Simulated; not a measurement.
Worked example: self-consistent single point of the (100) slab of Os (parent structure as set up here; 4 atoms in the cell).

Computed with PBE (plane waves, PAW).

```xyz
4
Lattice="2.5068 0.0000 0.0000 0.0000 2.5068 0.0000 0.0000 0.0000 17.5203" Properties=species:S:1:pos:R:3 pbc="T T T"
Os    -0.0876     0.0699     4.9704
Os     0.0902     0.0078     7.6266
Os     0.0278    -0.0180    10.0266
Os    -0.0304    -0.0598    12.4170
```

Reference input (self-consistent single point, DFT, PBE, plane waves, default PAW files): basis.ecutwfc = 420 eV; kpoints.mp_grid.grid = 9 9 1; hamiltonian.xc = pbe; hamiltonian.pseudopotentials = {kind: paw} (the program's default PAW files); scf.occupations.method = gaussian; scf.occupations.width = 0.1 eV; efield.axis = 3; efield.dipole_correction = true. This run's input differs from it in these lines:

Input for the program:
```diff
@@ -11,3 +11,3 @@
 basis:
-  ecutwfc: 420.0
+  ecutwfc: 630.0
 kpoints:
```

Log, with long lists cut:

```
SCF iter   1: F=—  HF=-45530.997223 eV  |F-HF|=—  |Δ(HF+E_count)|=         —  Δρ=1.06e-2  dr2=1.51e0  ethr=1.77e-3  p=0.014 e·Å  D=2.25e-2 V/Å  ΔV_dip=-0.39 eV  dr2_dipole=1.30e0  V_vac-E_F(+/−)=5.08/5.48 eV  ⟨swp⟩=8.2  Hψ=7127  notcnv=0
all-band conjugate gradients solve this SCF's bands
efield: sawtooth ramp at fractional position 0.9462 (placed from the atoms, in the widest stretch of the axis that holds none …
   [... lines left out ...]
WARN: efield: at this solve's end the planar-averaged density reaches 5.02e-4 e/Å³ inside the ramp window [0.8891, 0.1033] (bound 1e-5 e/Å³) …
SCF 1 converged in 8 iterations: F = -45530.974134 eV  dr2 = 5.20e-8
Free energy (F): -45530.974134 eV
Internal energy: -45530.945336 eV  (E = F + TS)
E sigma→0 (E₀):  -45530.959735 eV
Entropy (-TS):   -0.028798 eV (-7.200 meV/atom)
Fermi energy:    10.690049 eV
Dipole field:    D = 0.007898 V/Å  (p = 0.004806 e·Å, saw-weighted, corrected)
Work function:   Φ+ = withheld (plateau slope 5.0e-2 eV/Å)   Φ− = withheld (plateau slope 4.0e-2 eV/Å)
Levels:          The Fermi level and band energies are counted from a zero that moves with the ramp; work functions are not
Vacuum region:   at the solve's end the planar-averaged density reaches 5.02e-4 e/Å³ inside the ramp window [0.8891, 0.1033] (bound 1e-5 e/Å³)
--- Forces (eV/Å), atoms counted from 1 ---
  atom   1  Os     0.02289244    -0.01297372     0.38276378
  atom   2  Os     0.19921952    -0.03038576    -2.38621241
  atom   3  Os    -0.42152733     0.03089402     0.74646868
  atom   4  Os     0.19941492     0.01246523     1.25698278
```

The run converged in 8 iterations. Against the reference run the free energy drops by 2.8 meV/atom and the largest force stays at 2.395 eV/Å.

The starting cell was generated: these elements placed on a structure prototype, without a prior relaxation; it need not be a known phase or ordering of this composition. The slab is cut from that crystal, and its faces are unrelaxed. Its atoms were displaced at random. Spin polarisation is off. Forces in this geometry exceed 1 eV/Å.
